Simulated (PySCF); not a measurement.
Gas-phase reaction: 4 ethylsilane + C4H8 (isobutene) → 4 (CH3)3SiH

Method: PySCF energies (xtb for GFN2) plus ideal-gas RRHO corrections (1 bar). † marks an energy on the PBE0/def2-TZVP geometry and frequencies; other levels use their own. CCSD(T) freezes the core. 6-31G* has spherical d functions here. All species are closed-shell singlets. B3LYP is the form with VWN-RPA correlation. CCSD(T) isn't extrapolated to the basis-set limit. The harmonic model lacks anharmonicity and excited electronic states, which grow with temperature; levels with a mode under 35 cm⁻¹ are left out. Internal rotation in ethylsilane, C4H8 (isobutene), (CH3)3SiH is treated as a harmonic vibration of one conformer, which makes the entropy rough.

ΔH° and ΔS° at 298 K: B3LYP/6-31G* -364 kJ, -153 J/K; B3LYP/def2-TZVP† -404 kJ, -157 J/K; BLYP/def2-TZVP† -386 kJ, -157 J/K; CCSD(T)/def2-SVP† -333 kJ, -157 J/K; GFN2-xTB 71 kJ, -128 J/K.

Task: With the heat capacities included, give log10 K (1 bar) at 500, 600, 1600, 1800, 2000 K from B3LYP/6-31G*, B3LYP/def2-TZVP†, BLYP/def2-TZVP†, CCSD(T)/def2-SVP†, GFN2-xTB.

Result: 
```csv
T (K),B3LYP/6-31G*,B3LYP/def2-TZVP†,BLYP/def2-TZVP†,CCSD(T)/def2-SVP†,GFN2-xTB
500,30.3,34.3,32.4,26.9,-13.9
600,24.1,27.4,25.9,21.2,-12.6
1600,5.2,6.4,5.8,4.1,-8.2
1800,3.9,5.0,4.5,3.0,-7.9
2000,3.0,3.9,3.5,2.1,-7.7
```
